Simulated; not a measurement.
Consider the energy of one form of Ta over another. The value is E(A) − E(B), in meV per atom.

A: Ta (Pm-3n), 8 atoms in the cell, strained: lattice held at the given values; this is a cell whose start was taken from, or built on, an entry of a structure database, and that this text hasn't matched to a measured one, k-point mesh 9×9×9 on the run's own vectors.
```
CELL_PARAMETERS angstrom
      5.28508     0.00000     0.00000
      0.00000     5.28508     0.00000
      0.00000     0.00000     5.28508
ATOMIC_POSITIONS crystal
  Ta 0.25000 0.00000 0.50000
  Ta 0.75000 0.00000 0.50000
  Ta 0.50000 0.75000 0.00000
  Ta 0.50000 0.25000 0.00000
  Ta 0.00000 0.50000 0.75000
  Ta 0.00000 0.50000 0.25000
  Ta 0.00000 0.00000 0.00000
  Ta 0.50000 0.50000 0.50000
```

B: Ta (bcc, Im-3m), 1 atom in the cell, k-point mesh 26×26×26 on the run's own vectors.
```
Ta
1.0
   -1.66022     1.66022     1.66022
    1.66022    -1.66022     1.66022
    1.66022     1.66022    -1.66022
Ta
1
Direct
  0.00000   0.00000   0.00000
```

Plane-wave PAW calculations with the program, its default PAW set, cutoff 420 eV, 500 eV for r2SCAN. The structures are at rest with PBE, within the held lattices; other levels are single points on them. Neutral cells; Fermi-Dirac smearing of at most 0.10 eV in the solids, energies taken to zero width. The lattices are those relaxed with PBE or held as stated, so at other levels the solids can be strained, which adds to the spread. A dispersion term (D3(BJ), or D4 for r2SCAN) was computed beside these levels and is taken off wherever the name lacks it. The PAW files were made for PBE and serve at the other functionals too. Space groups of crystals are read within 0.01 Å. Static lattices, no vibrational contributions. Cells are local rest points, mostly with their start's symmetry. Spin-orbit coupling is left out.

Task: What is the computed value (PBE)?

Result: 33 meV/atom for A less B, so Ta (bcc, Im-3m) (B) lies lower.

Task: What do the other levels give, and how wide is the spread?

Result: 
```
Level   value (meV/atom)  less PBE
------  ----------------  --------
r2SCAN                16       -17
```

The levels shown span 17 meV/atom, from r2SCAN (16) to PBE (33).
